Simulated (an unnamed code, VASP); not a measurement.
# Tl2S3: VASP beside the unnamed code, part 2 of 2

One calculation is typed for both programs; each brings its own data sets and cutoff. How far apart do they land? The cell is invented: As first built, before any earlier steps moved the atoms: Tl for K in the K2S3 structure of space group Cmc2_1. It may not be a known or stable phase. The structure shown is the end of the unnamed-code relaxation below.

VASP 6.6.1 and the unnamed code.

So far: Set-up; the unnamed code: relaxation, LDA; VASP: single point, LDA.

## 3. VASP: single point, LDA (continued)

Level of this step: LDA; plane waves and PAW (Tl_d, S); invented cell (VASP).

Numbers of over 12 decimals in the logs are rounded to 6 here.

From OUTCAR (step 3):

```text
ion  position               nearest neighbor table
   1  0.429  0.571  0.689-   6 3.02   8 3.02   7 3.24   5 3.24  10 3.32   7 3.38   5 3.38   4 3.67
                             2 3.76   2 3.76   4 3.96   4 3.96   3 4.02   3 4.02
   2  0.571  0.429  0.189-   5 3.02   7 3.02   6 3.24   8 3.24   9 3.32   6 3.38   8 3.38   3 3.67
                             1 3.76   1 3.76   3 3.96   3 3.96   4 4.02   4 4.02
   3  0.910  0.090  0.375-   5 3.01   7 3.01  10 3.16   8 3.21   6 3.21   5 3.34   7 3.34   9 3.37
                             2 3.67   4 3.93   4 3.93   2 3.96   2 3.96   1 4.02   1 4.02
   4  0.090  0.910  0.875-   6 3.01   8 3.01   9 3.16   5 3.21   7 3.21   8 3.34   6 3.34  10 3.37
                             1 3.67   3 3.93   3 3.93   1 3.96   1 3.96   2 4.02   2 4.02
   5  0.426  0.057  0.502-  10 2.09   3 3.01   2 3.02   4 3.21   1 3.24   3 3.34   1 3.38
   6  0.574  0.943  0.002-   9 2.09   4 3.01   1 3.02   3 3.21   2 3.24   4 3.34   2 3.38
   7  0.943  0.574  0.502-  10 2.09   3 3.01   2 3.02   4 3.21   1 3.24   3 3.34   1 3.38
   8  0.057  0.426  0.002-   9 2.09   4 3.01   1 3.02   3 3.21   2 3.24   4 3.34   2 3.38
   9  0.780  0.220  0.822-   6 2.09   8 2.09   4 3.16   2 3.32   3 3.37
  10  0.220  0.780  0.322-   5 2.09   7 2.09   3 3.16   1 3.32   4 3.37

  LATTYP: Found a base centered orthorhombic cell.
 ALAT       =     6.7377190616
 B/A-ratio  =     1.5030569962
 C/A-ratio  =     1.0325983013

 Subroutine GETGRP returns: Found  4 space group operations
 (whereof  2 operations were pure point group operations)

The static configuration has the point symmetry C_1h.
 The point group associated with its full space group is C_2v.

 Found     21 irreducible k-points:

   k-points           NKPTS =     21   k-points in BZ     NKDIM =     21   number of bands    NBANDS=     54

   dimension x,y,z NGX =    40 NGY =   40 NGZ =   48
   dimension x,y,z NGXF=    80 NGYF=   80 NGZF=   96

   ENCUT  =  400.0 eV  29.40 Ry    5.42 a.u.   9.92  9.92 11.35*2*pi/ulx,y,z

   NELECT =      88.0000    total number of electrons

 k-points in reciprocal lattice and weights: Automatic mesh
   0.00000000  0.00000000  0.00000000       0.016
   0.25000000 -0.00000000  0.00000000       0.062
   0.50000000 -0.00000000  0.00000000       0.031
   0.25000000  0.25000000  0.00000000       0.031
   0.50000000  0.25000000  0.00000000       0.062
  -0.25000000  0.25000000  0.00000000       0.031
   0.50000000  0.50000000  0.00000000       0.016
   0.00000000  0.00000000  0.25000000       0.031
   0.25000000 -0.00000000  0.25000000       0.125
[...]
-0.25000000  0.25000000  0.50000000       0.031
   0.50000000  0.50000000  0.50000000       0.016

 average (electrostatic) potential at core
       1 -83.8783       2 -83.8783       3 -83.6502       4 -83.6502       5 -86.8779
       6 -86.8779       7 -86.8779       8 -86.8779       9 -87.9628      10 -87.9628

 E-fermi :   5.4547

 k-point     1 :       0.0000    0.0000    0.0000
  band No.  band energies     occupation
    ...
     40       3.3566      2.00000
     41       3.9027      2.00000
     42       4.2095      2.00000
     43       4.5527      2.00000
     44       4.5864      2.00000
     45       5.9546      0.00000
     46       6.3731      0.00000
     47       6.7916      0.00000
     48       7.4656      0.00000
     49       8.0122      0.00000
    ...

 k-point     2 :       0.2500   -0.0000    0.0000
  band No.  band energies     occupation
    ...
     40       3.1537      2.00000
     41       3.6915      2.00000
     42       3.9181      2.00000
     43       4.5173      2.00000
     44       4.7222      2.00000
     45       6.6594      0.00000
     46       6.7267      0.00000
     47       7.0458      0.00000
     48       7.3156      0.00000
     49       8.0201      0.00000
    ...

 k-point     3 :       0.5000   -0.0000    0.0000
  band No.  band energies     occupation
    ...
     40       3.6741      2.00000
     41       3.9330      2.00000
     42       3.9639      2.00000
     43       4.5044      2.00000
     44       4.6695      2.00000
     45       6.7975      0.00000
     46       7.2581      0.00000
     47       7.4482      0.00000
     48       7.8019      0.00000
     49       7.9495      0.00000
    ...

  Total       -0.5288244      0.0024772     -0.3036100      0.0000000      0.0000000      0.0000000
  in kB       -3.5694931      0.0167206     -2.0493265      0.0000000      0.0000000      0.0000000
  external PRESSURE =      -1.8673663 kB  Pullay stress =       0.0000000 kB

  energy-cutoff  :      400.00
  volume of cell :      237.36
      direct lattice vectors                 reciprocal lattice vectors
     3.368859531 -5.063587887  0.000000000     0.148418180 -0.098744213  0.000000000
     3.368859531  5.063587887  0.000000000     0.148418180  0.098744213  0.000000000
     0.000000000  0.000000000  6.957357258     0.000000000  0.000000000  0.143732737

 POSITION                                       TOTAL-FORCE (eV/Angst)
 -----------------------------------------------------------------------------------
      3.36886      0.71755      4.79431        -0.000000     -0.000740     -0.005724
      3.36886     -0.71755      1.31563        -0.000000      0.000740     -0.005724
      3.36886     -4.15141      2.61118        -0.000000     -0.005837     -0.000902
      3.36886      4.15141      6.08986        -0.000000      0.005837     -0.000902
      1.62682     -1.86543      3.49484        -0.083334     -0.018174     -0.051756
      5.11090      1.86543      0.01616         0.083334      0.018174     -0.051756
      5.11090     -1.86543      3.49484         0.083334     -0.018174     -0.051756
      1.62682      1.86543      0.01616        -0.083334      0.018174     -0.051756
      3.36886     -2.83646      5.71646        -0.000000     -0.031998      0.110139
      3.36886      2.83646      2.23778        -0.000000      0.031998      0.110139
 -----------------------------------------------------------------------------------
    total drift:                                0.000000     -0.000000      0.000528

  FREE ENERGIE OF THE ION-ELECTRON SYSTEM (eV)
  ---------------------------------------------------
  free  energy   TOTEN  =       -41.4278117804 eV

  energy  without entropy=      -41.4278117804  energy(sigma->0) =      -41.42781178

 total charge
# of ion       s       p       d       tot
------------------------------------------
    1        1.270   0.218   9.658  11.146
    2        1.270   0.218   9.658  11.146
    3        1.277   0.225   9.661  11.163
    4        1.277   0.225   9.661  11.163
    5        1.369   2.282   0.000   3.650
    6        1.369   2.282   0.000   3.650
    7        1.369   2.282   0.000   3.650
    8        1.369   2.282   0.000   3.650
    9        1.380   2.213   0.000   3.592
   10        1.380   2.213   0.000   3.592
--------------------------------------------------
tot         13.326  14.438  38.638  66.403

[... 3 further parts left out ...]
```

The run ends at a pressure of -0.19 GPa, with forces up to 0.11 eV/Å.

## 4. Differences

Known differences besides the PAW data sets themselves: the two LDA forms differ slightly; the cutoff is 420 eV in the unnamed code and 400 eV in VASP; the unnamed code makes its cores anew for this functional, VASP keeps those of its LDA data sets; the unnamed code's pressure holds a Pulay correction, VASP's none. Total energies have different zeros and are not compared.

Compared:

```tsv
quantity	unnamed code	VASP	difference
pressure (GPa)	0.00	-0.19	+0.18
gap on the k mesh (eV)	0.348	0.349	-0.001
```

Forces (eV/Å; atoms numbered as in POSCAR):

```tsv
atom	unnamed code x, y, z	VASP x, y, z
Tl1	0.000, 0.002, -0.002	0.000, -0.001, -0.006
Tl2	0.000, -0.002, -0.002	0.000, 0.001, -0.006
Tl3	0.000, 0.001, 0.000	0.000, -0.006, -0.001
Tl4	0.000, -0.001, 0.000	0.000, 0.006, -0.001
S5	0.001, -0.002, 0.005	-0.083, -0.018, -0.052
S6	-0.001, 0.002, 0.005	0.083, 0.018, -0.052
S7	-0.001, -0.002, 0.005	0.083, -0.018, -0.052
S8	0.001, 0.002, 0.005	-0.083, 0.018, -0.052
S9	0.000, -0.002, -0.008	0.000, -0.032, 0.110
S10	0.000, 0.002, -0.008	0.000, 0.032, 0.110
```

The forces differ by 49 meV/Å r.m.s., which is 104.1 % of the r.m.s. force of 0.05 eV/Å (both taken over all components).

## 5. What moves the difference

The difference is large enough to ask for its cause, so further runs change the set-up of one program at a time, as the table lists.

```tsv
run	r.m.s. force difference (meV/Å)
as above	49
VASP with GGA = PW92, the form of LDA that the unnamed code uses	56
VASP with the data sets Tl_d_GW and S_GW and a cutoff of 520 eV	4.9
VASP with the data sets Tl_d and S_h and a cutoff of 650 eV	12
```

## 6. Results

| Quantity | Value |
| --- | --- |
| r.m.s. force difference (single point, LDA) | 49 meV/Å |

In words: The r.m.s. force difference is 49 meV/Å (single point, LDA), beyond the 12 meV/Å picked in this series as the mark of a large difference. For single point, LDA: with VASP with the data sets Tl_d_GW and S_GW and a cutoff of 520 eV the r.m.s. force difference shrinks in size, from 49 to 4.9 meV/Å. How closely two codes agree says nothing of how well the functional describes the real material.

[Lines on the potential files, build, host, timing and source positions are cut from VASP's logs without a mark.]

[Logs are printed without paths, hosts, clocks, repeated set-up lines and the standing remarks that a program may print on its own settings, such as how far it seeks lower states.]

[Hosts, paths, dates, database ids (printed as entryN), source tags and the programs' standing remarks are cut or masked in the printed files.]
